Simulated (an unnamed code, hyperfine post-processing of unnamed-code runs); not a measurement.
# From spin density to shift: 7Li in LiMnF3

A spin-polarised calculation (DFT, PBEsol+U, plane-wave PAW, default files (PAW set soft_2), collinear spin, scalar-relativistic; the unnamed code) with all Mn moments parallel (S = 2.5 each) puts a spin density ρ↑ − ρ↓ of 0.01084 e/Å³, counted along the moments, at one Li nucleus (7 Mn through links of 99° (4), 133° (4) and 178° (1)). Take g = 2, spin-only moments and Θ = 0 K (a pure Curie law); γ/2π of 7Li is 16.5483 MHz/T.

**Task.** Find the contact field, the hyperfine constant and the contact shift at 330 K and 360 K, supposing that the crystal is a paramagnet with these local moments at both.

1. A spin density ρ_s carries a moment density μB ρ_s, and the contact field is B_c = (2μ₀/3) μB ρ_s. For 1 e/Å³ that is 7.769 T, so B_c = 0.08422 T.

2. With H = A S·I summed over the ions, A = γB_c/(2πS) = 16.5483 × 0.08422 / 2.5 = 0.557 MHz.

3. In a field B0 the paramagnet reaches only a fraction of saturation, M/M_sat = g μB (S + 1) B0 / [3 k_B (T − Θ)]. At 330 K this is 4.7495e-03 per tesla, or 2.23 % at 4.7 T.

4. The shift is that fraction of B_c over B0, so B0 drops out: δ = 0.08422 × 4.7495e-03 × 10⁶ = 400 ppm at 330 K.

5. At 360 K it scales by (330 − Θ)/(360 − Θ) = 0.917, to 367 ppm.

6. The sign says that the spin at the nucleus is parallel to the Mn moments, as where half-filled orbitals delocalise onto the site. Over this level and the 2 others of the session's ladder with the same moment and an open gap (any hybrids aside), the field runs from 0.0842 to 0.0928 T. Orbital and pseudocontact parts are not included.

Measured cost of this study's runs, whether or not they are used above (unnamed code, LiMnF3, 10 atoms, k-mesh 4×4×4), all on 4 threads of Arm Neoverse N1, shared host:

| run | level | cutoff | runs | wall time |
| --- | --- | --- | --- | --- |
| relaxation of atoms and fields at the nuclei | PBEsol+U, spin-polarised | 420 eV | 1 | 57 s |
| SCF and fields at the nuclei | PBEsol+U, spin-polarised | 420 eV | 3 | 26 to 30 s each |
| SCF and fields at the nuclei | r2SCAN, spin-polarised | 500 eV | 1 | 56 s |
| SCF and fields at the nuclei (altered settings) | PBEsol+U, spin-polarised | 420 eV | 1 | 22 s |

[Hosts, paths, dates, database ids (printed as entryN), source tags and the programs' standing remarks are cut or masked in the printed files.]
